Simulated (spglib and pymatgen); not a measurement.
## Dy3CuSnSe7: one structure

The cell below is in an arbitrary setting: basis, origin, orientation and order of atoms are not standard.

```yaml
crystal:
  lattice:
    - [-4.75568, 2.91965, 10.76654]
    - [8.24492, -2.98527, -5.25999]
    - [2.86277, 7.04215, -9.44838]
  atoms:
    - { symbol: Cu, position: [0.90365, 0.76433, 0.79276] }
    - { symbol: Cu, position: [0.40365, 0.26433, 0.79276] }
    - { symbol: Dy, position: [0.00073, 0.50386, 0.99589] }
    - { symbol: Dy, position: [0.09447, 0.31270, 0.58963] }
    - { symbol: Dy, position: [0.14318, 0.80073, 0.63834] }
    - { symbol: Dy, position: [0.44005, 0.45515, 0.43521] }
    - { symbol: Dy, position: [0.95202, 0.01583, 0.94718] }
    - { symbol: Dy, position: [0.65515, 0.36141, 0.15031] }
    - { symbol: Se, position: [0.06306, 0.48169, 0.31285] }
    - { symbol: Se, position: [0.49176, 0.49886, 0.91155] }
    - { symbol: Se, position: [0.51939, 0.11486, 0.93918] }
    - { symbol: Se, position: [0.78526, 0.31261, 0.45943] }
    - { symbol: Se, position: [0.10092, 0.88356, 0.35071] }
    - { symbol: Se, position: [0.46493, 0.84570, 0.71472] }
    - { symbol: Se, position: [0.10776, 0.08723, 0.52755] }
    - { symbol: Se, position: [0.12101, 0.46160, 0.87080] }
    - { symbol: Se, position: [0.95192, 0.14594, 0.12609] }
    - { symbol: Se, position: [0.48502, 0.42374, 0.23481] }
    - { symbol: Se, position: [0.72655, 0.85244, 0.64634] }
    - { symbol: Se, position: [0.75418, 0.46844, 0.67397] }
    - { symbol: Se, position: [0.13818, 0.88007, 0.05797] }
    - { symbol: Se, position: [0.52288, 0.82561, 0.27267] }
    - { symbol: Sn, position: [0.39291, 0.92026, 0.45943] }
    - { symbol: Sn, position: [0.55957, 0.75359, 0.12609] }
```

Task: Determine the space group and list the independent atoms.

Result: Hexagonal, point group 6, Pearson symbol hP24; the primitive cell holds 24 atoms. Sites, in one of the equivalent choices of origin:

Space group P6₃ (No. 173); a = b = 10.225 Å, c = 6.519 Å, α = β = 90.00°, γ = 120.00°

```tsv
atom	site	symmetry	x	y	z
Dy	6c	1	0.3575	0.1544	0.3932
Cu	2a	3..	0.0000	0.0000	0.4993
Sn	2b	3..	0.3333	0.6667	0.3218
Se	6c	1	0.1464	0.2652	0.4686
Se	6c	1	0.0780	0.5201	0.1386
Se	2b	3..	0.6667	0.3333	0.2142
```

Structure: Materials Project mp-510539, relaxed with DFT. By spglib and pymatgen, symprec 0.01 Å.
